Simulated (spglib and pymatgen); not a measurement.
Space group P6/mmm (No. 191); a = 4.2100 Å, b = 4.2100 Å, c = 4.2509 Å, α = 90.00°, β = 90.00°, γ = 120.00°

```csv
atom,site,symmetry,x,y,z
Sm,1a,6/mmm,0.0000,0.0000,0.0000
Ga,2d,-6m2,0.3333,0.6667,0.5000
```

Task: List the spots of the zero-order Laue zone for the beam along [100].

Result: one of each Friedel pair, out to 0.89 1/Å (kinematic intensities, thin crystal, no double diffraction; above 0.5 % of the strongest):

```csv
hkl,g (1/Å),d (Å),I (%)
010,0.274,3.646,12
011,0.361,2.767,84
0 1 -1,0.361,2.767,84
002,0.470,2.125,100
012,0.545,1.836,3.9
0 1 -2,0.545,1.836,3.9
020,0.549,1.823,3.9
021,0.597,1.675,36
0 2 -1,0.597,1.675,36
022,0.723,1.384,2.2
0 2 -2,0.723,1.384,2.2
013,0.757,1.321,22
0 1 -3,0.757,1.321,22
030,0.823,1.215,34
023,0.894,1.119,15
0 2 -3,0.894,1.119,15
```

Structure: Materials Project mp-477, relaxed with DFT. Analysis: spglib and pymatgen, 0.01 Å.
